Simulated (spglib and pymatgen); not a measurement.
The cell below is in an arbitrary setting: basis, origin, orientation and order of atoms are not standard.

```yaml
crystal:
  lattice:
    - [3.44725, 9.44300, 4.15274]
    - [4.82611, 2.41697, -1.74965]
    - [-4.11597, 11.67970, 4.78112]
  atoms:
    - { symbol: Ca, position: [0.03362, 0.76780, 0.22252] }
    - { symbol: Ca, position: [0.53362, 0.87886, 0.22252] }
    - { symbol: Ca, position: [0.55796, 0.74346, 0.69920] }
    - { symbol: Ca, position: [0.05796, 0.85452, 0.69920] }
    - { symbol: Mn, position: [0.04579, 0.81116, 0.96086] }
    - { symbol: Mn, position: [0.54579, 0.81116, 0.96086] }
    - { symbol: O, position: [0.64168, 0.00250, 0.31689] }
    - { symbol: O, position: [0.85195, 0.81009, 0.70242] }
    - { symbol: O, position: [0.23963, 0.81223, 0.21930] }
    - { symbol: O, position: [0.14168, 0.42804, 0.31689] }
    - { symbol: O, position: [0.94440, 0.38265, 0.80891] }
    - { symbol: O, position: [0.35195, 0.19991, 0.70242] }
    - { symbol: O, position: [0.44990, 0.61982, 0.60483] }
    - { symbol: O, position: [0.94990, 0.19428, 0.60483] }
    - { symbol: O, position: [0.44440, 0.44245, 0.80891] }
    - { symbol: O, position: [0.73963, 0.42241, 0.21930] }
    - { symbol: O, position: [0.64718, 0.17987, 0.11281] }
    - { symbol: O, position: [0.14718, 0.23967, 0.11281] }
    - { symbol: Ru, position: [0.04579, 0.81116, 0.46086] }
    - { symbol: Ru, position: [0.54579, 0.81116, 0.46086] }
```

**Question.** What is the symmetry of this crystal? Give space group, standard cell and sites.

**Answer.** Monoclinic, point group 2/m, Pearson symbol mP20; the primitive cell holds 20 atoms. Sites, in one of the equivalent choices of origin:

Space group P2₁/c (No. 14); a = 5.514 Å, b = 5.674 Å, c = 9.279 Å, α = 90.00°, β = 125.69°, γ = 90.00°

| atom | site | symmetry | x | y | z |
|---|---|---|---|---|---|
| Ca | 4e | 1 | 0.2617 | 0.4445 | 0.2505 |
| Mn | 2a | -1 | 0.0000 | 0.0000 | 0.0000 |
| Ru | 2d | -1 | 0.5000 | 0.0000 | 0.5000 |
| O | 4e | 1 | 0.3560 | 0.2128 | 0.0481 |
| O | 4e | 1 | 0.2584 | 0.6949 | 0.0477 |
| O | 4e | 1 | 0.1520 | 0.0299 | 0.2467 |

Coordinates from mp-1227575 of the Materials Project (computed, not measured). Worked out with spglib and pymatgen to 0.01 Å.
